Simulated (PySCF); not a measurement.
C₃H₈O, charge -1, doublet, at the geometry of the source list (a state made from the parent by changing its charge; the spin is typed, not shown lowest) (in this run its highest filled SCF level lies above zero, so its values depend strongly on the basis, on diffuse functions most of all); DF-R2SCAN/cc-pVDZ (PySCF).

The PySCF input:
```python
from pyscf import gto, scf, dft

mol = gto.M(
    atom='''
C    -1.07710000    0.68590000   -0.08530000
C    -0.00730000   -0.39510000   -0.24390000
C     1.37640000    0.13750000    0.10950000
O    -0.25900000   -1.49660000    0.61110000
H    -0.85500000    1.52940000   -0.73240000
H    -1.10320000    1.02880000    0.94600000
H    -2.05950000    0.29720000   -0.34890000
H    -0.00380000   -0.74310000   -1.29220000
H     1.38300000    0.47170000    1.14290000
H     2.11220000   -0.65280000   -0.00230000
H     1.63880000    0.96700000   -0.54030000
H    -1.14540000   -1.83010000    0.43590000
''',
    basis='cc-pvdz',
    charge=-1,
    spin=1,
    verbose=4,
)

mf = dft.UKS(mol)
mf.xc = 'r2scan'
mf = mf.density_fit(auxbasis='def2-universal-jkfit')
mf.kernel()
mf.analyze()
```

### Question
Write the output that PySCF gives for this input, abridged.

### Answer

```
PySCF version 2.14.0

[INPUT] verbose = 4
[INPUT] num. atoms = 12
[INPUT] num. electrons = 35
[INPUT] charge = -1
[INPUT] spin (= nelec alpha-beta = 2S) = 1
[INPUT] symmetry False subgroup None
[INPUT] Mole.unit = angstrom
[INPUT] Symbol           X                Y                Z      unit          X                Y                Z       unit  Magmom
[INPUT]  1 C     -1.077100000000   0.685900000000  -0.085300000000 AA   -2.035424008769   1.296163148839  -0.161193638425 Bohr   0.0
[INPUT]  2 C     -0.007300000000  -0.395100000000  -0.243900000000 AA   -0.013795000709  -0.746630791816  -0.460904201781 Bohr   0.0
[INPUT]  3 C      1.376400000000   0.137500000000   0.109500000000 AA    2.601019037851   0.259837342128   0.206925010640 Bohr   0.0
[INPUT]  4 O     -0.259000000000  -1.496600000000   0.611100000000 AA   -0.489439066262  -2.828164118024   1.154811634722 Bohr   0.0
[INPUT]  5 H     -0.855000000000   1.529400000000  -0.732400000000 AA   -1.615715836503   2.890147134910  -1.384035413631 Bohr   0.0
[INPUT]  6 H     -1.103200000000   1.028800000000   0.946000000000 AA   -2.084745860620   1.944150236953   1.787680913839 Bohr   0.0
[INPUT]  7 H     -2.059500000000   0.297200000000  -0.348900000000 AA   -3.891890953542   0.561626604221  -0.659325444861 Bohr   0.0
[INPUT]  8 H     -0.003800000000  -0.743100000000  -1.292200000000 AA   -0.007180959273  -1.404255483164  -2.441904098163 Bohr   0.0
[INPUT]  9 H      1.383000000000   0.471700000000   1.142900000000 AA    2.613491230273   0.891383812957   2.159767987765 Bohr   0.0
[INPUT] 10 H      2.112200000000  -0.652800000000  -0.002300000000 AA    3.991479520306  -1.233613214116  -0.004346370086 Bohr   0.0
[INPUT] 11 H      1.638800000000   0.967000000000  -0.540300000000 AA    3.096883172937   1.827365162454  -1.021019025103 Bohr   0.0
[INPUT] 12 H     -1.145400000000  -1.830100000000   0.435900000000 AA   -2.164492303077  -3.458387780567   0.823731617698 Bohr   0.0

nuclear repulsion = 135.092941794093
number of shells = 44
number of NR pGTOs = 160
number of NR cGTOs = 96
basis = cc-pvdz
ecp = {}

******** <class 'pyscf.df.df_jk.DFUKS'> ********
method = DFUKS
initial guess = minao
damping factor = 0
level_shift factor = 0
DIIS = <class 'pyscf.scf.diis.CDIIS'>
diis_start_cycle = 1
diis_space = 8
diis_damp = 0
SCF conv_tol = 1e-09
SCF conv_tol_grad = None
SCF max_cycles = 50
direct_scf = False
number electrons alpha = 18  beta = 17
XC library pyscf.dft.libxc version 7.1.2
    S. Lehtola, C. Steigemann, M. J. T. Oliveira, and M. A. L. Marques,  SoftwareX 7, 1–5 (2018)
XC functionals = r2scan
    J. W. Furness, A. D. Kaplan, J. Ning, J. P. Perdew, and J. Sun,  J. Phys. Chem. Lett. 11, 8208–8215 (2020)
    J. W. Furness, A. D. Kaplan, J. Ning, J. P. Perdew, and J. Sun,  J. Phys. Chem. Lett. 11, 9248–9248 (2020)
    J. W. Furness, A. D. Kaplan, J. Ning, J. P. Perdew, and J. Sun,  J. Phys. Chem. Lett. 11, 8208–8215 (2020)
    J. W. Furness, A. D. Kaplan, J. Ning, J. P. Perdew, and J. Sun,  J. Phys. Chem. Lett. 11, 9248–9248 (2020)
radial grids:
    Treutler-Ahlrichs [JCP 102, 346 (1995); DOI:10.1063/1.469408] (M4) radial grids

becke partition: Becke, JCP 88, 2547 (1988); DOI:10.1063/1.454033
pruning grids: <function nwchem_prune>
grids dens level: 3
symmetrized grids: False
atomic radii adjust function: <function treutler_atomic_radii_adjust>
small_rho_cutoff = 0
Set gradient conv threshold to 3.16228e-05
tot grids = 134904
init E= -194.341843448391

cycle= 1 E= -193.959009412454  delta_E= 0.383  |g|= 0.59  |ddm|= 3.54
cycle= 2 E= -193.621381675855  delta_E= 0.338  |g|= 1.06  |ddm|= 4.93
cycle= 3 E= -194.106025939217  delta_E= -0.485  |g|= 0.187  |ddm|= 4.48
cycle= 4 E= -194.122964999841  delta_E= -0.0169  |g|= 0.094  |ddm|= 2.36
cycle= 5 E= -194.128571845669  delta_E= -0.00561  |g|= 0.0214  |ddm|= 0.974
cycle= 6 E= -194.128820057152  delta_E= -0.000248  |g|= 0.00837  |ddm|= 0.265
cycle= 7 E= -194.128867319152  delta_E= -4.73e-05  |g|= 0.00273  |ddm|= 0.0837
cycle= 8 E= -194.128871543279  delta_E= -4.22e-06  |g|= 0.00071  |ddm|= 0.0178
cycle= 9 E= -194.128871924595  delta_E= -3.81e-07  |g|= 0.00026  |ddm|= 0.00898
cycle= 10 E= -194.128871964692  delta_E= -4.01e-08  |g|= 0.000123  |ddm|= 0.00269
cycle= 11 E= -194.128871973586  delta_E= -8.89e-09  |g|= 5.21e-05  |ddm|= 0.00105
cycle= 12 E= -194.128871975358  delta_E= -1.77e-09  |g|= 1.73e-05  |ddm|= 0.0008
cycle= 13 E= -194.128871975583  delta_E= -2.26e-10  |g|= 8.96e-06  |ddm|= 0.000247
Extra cycle  E= -194.128871975534  delta_E= 4.95e-11  |g|= 1.33e-05  |ddm|= 0.000155
converged SCF energy = -194.128871975534  <S^2> = 0.75285006  2S+1 = 2.002848
**** SCF Summaries ****
Total Energy =                        -194.128871975533997
Nuclear Repulsion Energy =             135.092941794093150
One-electron Energy =                 -536.779517718314196
Two-electron Energy =                  207.557703948687049
Two-electron Coulomb Energy =          235.541813770581427
DFT Exchange-Correlation Energy =      -27.984109821894378
**** MO energy ****
                             alpha | beta                alpha | beta
MO #1   energy= -18.7341792380081  | -18.7318705836235  occ= 1 | 1
MO #2   energy= -9.89094360743048  | -9.88999071387118  occ= 1 | 1
MO #3   energy= -9.84538734248668  | -9.84440199551318  occ= 1 | 1
MO #4   energy= -9.83139079996793  | -9.8297130296221   occ= 1 | 1
MO #5   energy= -0.765337804699163 | -0.760837785442072 occ= 1 | 1
MO #6   energy= -0.5396379430998   | -0.536511180757266 occ= 1 | 1
MO #7   energy= -0.465052499709018 | -0.461822406648871 occ= 1 | 1
MO #8   energy= -0.35522940486639  | -0.349789578034008 occ= 1 | 1
MO #9   energy= -0.273976389925045 | -0.268021990792329 occ= 1 | 1
MO #10  energy= -0.226590133182906 | -0.222864238643855 occ= 1 | 1
MO #11  energy= -0.201078113725238 | -0.197684497834439 occ= 1 | 1
MO #12  energy= -0.16854468060015  | -0.166057260377452 occ= 1 | 1
MO #13  energy= -0.164106192211065 | -0.159382259804145 occ= 1 | 1
MO #14  energy= -0.136179919300592 | -0.133541637796615 occ= 1 | 1
MO #15  energy= -0.129631970880624 | -0.125964193550606 occ= 1 | 1
MO #16  energy= -0.0835462965620546 | -0.0788684605281436 occ= 1 | 1
MO #17  energy= -0.0195590819903066 | -0.0162246575863856 occ= 1 | 1
MO #18  energy= 0.193122174664908  | 0.240262415469686  occ= 1 | 0
MO #19  energy= 0.237127603360357  | 0.272873472696243  occ= 0 | 0
MO #20  energy= 0.26057685806898   | 0.286223402603891  occ= 0 | 0
MO #21  energy= 0.266016126829774  | 0.297469329664972  occ= 0 | 0
MO #22  energy= 0.270488393320202  | 0.308395198756149  occ= 0 | 0
MO #23  energy= 0.29604400785087   | 0.320362036291757  occ= 0 | 0
MO #24  energy= 0.313305775555362  | 0.339984883496179  occ= 0 | 0
MO #25  energy= 0.327799353563014  | 0.348145205360827  occ= 0 | 0
MO #26  energy= 0.379003752990923  | 0.389936478262518  occ= 0 | 0

To work with the spin densities directly, `use mulliken_meta_spin()` only printing them here.

 ** Mulliken spin pop alpha/beta on meta-lowdin orthogonal AOs **
 ** Mulliken Spin Density (per AO)  **
spin_pop of  0 C 1s        0.00000
spin_pop of  0 C 2s        0.04669
spin_pop of  0 C 3s        0.00402
spin_pop of  0 C 2px       0.02061
spin_pop of  0 C 2py       0.00812
spin_pop of  0 C 2pz      -0.00064
spin_pop of  0 C 3px       0.00220
spin_pop of  0 C 3py       0.00205
spin_pop of  0 C 3pz       0.00013
spin_pop of  0 C 3dxy     -0.00006
spin_pop of  0 C 3dyz     -0.00004
spin_pop of  0 C 3dz^2    -0.00002
spin_pop of  0 C 3dxz     -0.00002
spin_pop of  0 C 3dx2-y2   -0.00001
spin_pop of  1 C 1s       -0.00000
spin_pop of  1 C 2s        0.00880
spin_pop of  1 C 3s        0.00164
spin_pop of  1 C 2px      -0.00019
spin_pop of  1 C 2py      -0.00093
spin_pop of  1 C 2pz       0.03093
spin_pop of  1 C 3px      -0.00004
spin_pop of  1 C 3py       0.00015
spin_pop of  1 C 3pz       0.00016
spin_pop of  1 C 3dxy     -0.00000
spin_pop of  1 C 3dyz      0.00001
spin_pop of  1 C 3dz^2     0.00009
spin_pop of  1 C 3dxz      0.00004
spin_pop of  1 C 3dx2-y2   -0.00003
spin_pop of  2 C 1s        0.00000
spin_pop of  2 C 2s        0.03317
spin_pop of  2 C 3s        0.00227
spin_pop of  2 C 2px       0.00727
spin_pop of  2 C 2py      -0.00293
spin_pop of  2 C 2pz      -0.00101
spin_pop of  2 C 3px       0.00130
spin_pop of  2 C 3py       0.00036
spin_pop of  2 C 3pz       0.00010
spin_pop of  2 C 3dxy     -0.00004
spin_pop of  2 C 3dyz     -0.00004
spin_pop of  2 C 3dz^2    -0.00002
spin_pop of  2 C 3dxz      0.00000
spin_pop of  2 C 3dx2-y2    0.00007
spin_pop of  3 O 1s       -0.00000
spin_pop of  3 O 2s        0.03813
spin_pop of  3 O 3s        0.00384
spin_pop of  3 O 2px       0.03317
spin_pop of  3 O 2py      -0.00261
spin_pop of  3 O 2pz      -0.00169
spin_pop of  3 O 3px       0.00413
spin_pop of  3 O 3py       0.00040
spin_pop of  3 O 3pz       0.00010
spin_pop of  3 O 3dxy      0.00024
spin_pop of  3 O 3dyz      0.00002
spin_pop of  3 O 3dz^2     0.00011
spin_pop of  3 O 3dxz      0.00014
spin_pop of  3 O 3dx2-y2    0.00045
spin_pop of  4 H 1s        0.06082
spin_pop of  4 H 2s        0.04460
spin_pop of  4 H 2px       0.00060
spin_pop of  4 H 2py      -0.00005
spin_pop of  4 H 2pz      -0.00003
spin_pop of  5 H 1s        0.00489
spin_pop of  5 H 2s        0.00879
spin_pop of  5 H 2px       0.00026
spin_pop of  5 H 2py       0.00016
spin_pop of  5 H 2pz       0.00001
spin_pop of  6 H 1s        0.05340
spin_pop of  6 H 2s        0.05868
spin_pop of  6 H 2px      -0.00003
spin_pop of  6 H 2py       0.00067
spin_pop of  6 H 2pz      -0.00001
spin_pop of  7 H 1s        0.03461
spin_pop of  7 H 2s        0.04409
spin_pop of  7 H 2px       0.00002
spin_pop of  7 H 2py       0.00000
spin_pop of  7 H 2pz       0.00009
spin_pop of  8 H 1s        0.00072
spin_pop of  8 H 2s        0.00560
spin_pop of  8 H 2px       0.00025
spin_pop of  8 H 2py       0.00011
spin_pop of  8 H 2pz       0.00002
spin_pop of  9 H 1s        0.02226
spin_pop of  9 H 2s        0.01358
spin_pop of  9 H 2px       0.00001
spin_pop of  9 H 2py       0.00009
spin_pop of  9 H 2pz       0.00002
spin_pop of  10 H 1s        0.06422
spin_pop of  10 H 2s        0.05474
spin_pop of  10 H 2px       0.00011
spin_pop of  10 H 2py       0.00006
spin_pop of  10 H 2pz       0.00012
spin_pop of  11 H 1s        0.19079
spin_pop of  11 H 2s        0.09521
spin_pop of  11 H 2px       0.00002
spin_pop of  11 H 2py      -0.00006
spin_pop of  11 H 2pz      -0.00001
 ** Mulliken Spin Density (per atom)  **
spin density of  0 C =      0.08303
spin density of  1 C =      0.04063
spin density of  2 C =      0.04051
spin density of  3 O =      0.07642
spin density of  4 H =      0.10595
spin density of  5 H =      0.01409
spin density of  6 H =      0.11272
spin density of  7 H =      0.07880
spin density of  8 H =      0.00671
spin density of  9 H =      0.03595
spin density of  10 H =      0.11924
spin density of  11 H =      0.28594
 ** Mulliken pop alpha/beta on meta-lowdin orthogonal AOs **
 ** Mulliken pop       alpha | beta **
In total            18.00000 | 17.00000
 ** Mulliken atomic charges   ( Nelec_alpha | Nelec_beta ) **
charge of  0C =     -0.36189  (     3.22246      3.13943 )
charge of  1C =      0.16645  (     2.93709      2.89646 )
charge of  2C =     -0.32755  (     3.18403      3.14352 )
charge of  3O =     -0.59741  (     4.33692      4.26049 )
charge of  4H =     -0.01809  (     0.56202      0.45607 )
charge of  5H =      0.05392  (     0.48009      0.46599 )
charge of  6H =     -0.02114  (     0.56693      0.45421 )
charge of  7H =     -0.02800  (     0.55340      0.47460 )
charge of  8H =      0.06733  (     0.46969      0.46298 )
charge of  9H =      0.04470  (     0.49562      0.45967 )
charge of  10H =     -0.02044  (     0.56984      0.45060 )
charge of  11H =      0.04211  (     0.62191      0.33597 )

WARN: System has nonzero charge -1; the dipole moment is origin-dependent.
Location of origin: [0. 0. 0.]

Dipole moment(X, Y, Z, Debye):  1.39280,  1.77851,  0.22005
```
